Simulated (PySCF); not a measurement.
CH5AlAsF, SMILES [CH3][Al]([F])[AsH2]. The structure is a stationary point at PBE-D3(BJ)/def2-SVP. The structure was generated by enumeration; whether it is a known compound was not checked.

Computed equilibrium geometry at PBE-D3(BJ)/def2-SVP (PySCF confirms it by a frequency run) as bond lengths and angles:
Atoms: Al1 As2 H3 H4 F5 C6 H7 H8 H9. Bonded distances (Å): Al1–As2 2.444, Al1–F5 1.688, Al1–C6 1.955, As2–H3 1.541, As2–H4 1.543, C6–H7 1.110, C6–H8 1.109, C6–H9 1.111. Bond angles (°): As2–Al1–F5 115.6, As2–Al1–C6 127.0, F5–Al1–C6 117.3, Al1–As2–H3 89.0, Al1–As2–H4 88.9, H3–As2–H4 92.0, Al1–C6–H7 110.6, Al1–C6–H8 112.9, Al1–C6–H9 110.0, H7–C6–H8 108.4, H7–C6–H9 106.8, H8–C6–H9 107.9.
Charge 0, spin multiplicity 1.
